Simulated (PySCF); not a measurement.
AlF, SMILES [Al][F] (connectivity only; charge and spin as stated), neutral, multiplicity 1.

The structure is a stationary point at PBE0-D3(BJ)/def2-TZVPD.

Two levels are set side by side: PBE/def2-TZVPD (PySCF) and M06-2X/def2-TZVPD (PySCF). Same geometry, gas phase. Differences are taken from unrounded values.

```json
[
 {"quantity": "orbital gap (eV)", "M06-2X": "7.50", "PBE": "4.14", "PBE minus M06-2X": "-3.35"},
 {"quantity": "highest occupied level (eV)", "M06-2X": "-8.11", "PBE": "-6.23", "PBE minus M06-2X": "1.88"},
 {"quantity": "lowest empty level (eV)", "M06-2X": "-0.61", "PBE": "-2.09", "PBE minus M06-2X": "-1.48"},
 {"quantity": "dipole moment (D)", "M06-2X": "1.63", "PBE": "1.44", "PBE minus M06-2X": "-0.19"},
 {"quantity": "mean polarisability (bohr³)", "M06-2X": "38.0", "PBE": "40.3", "PBE minus M06-2X": "2.2"}
]
```

Without exact exchange PBE keeps part of each electron's self-repulsion, which lifts occupied levels and narrows the gap. PBE's more diffuse valence density responds more strongly to a field. Differences between two approximate levels are no errors against the true value.

Rough cost on one machine, each run with all the roots and properties that it gave: M06-2X against PBE about 3 times.
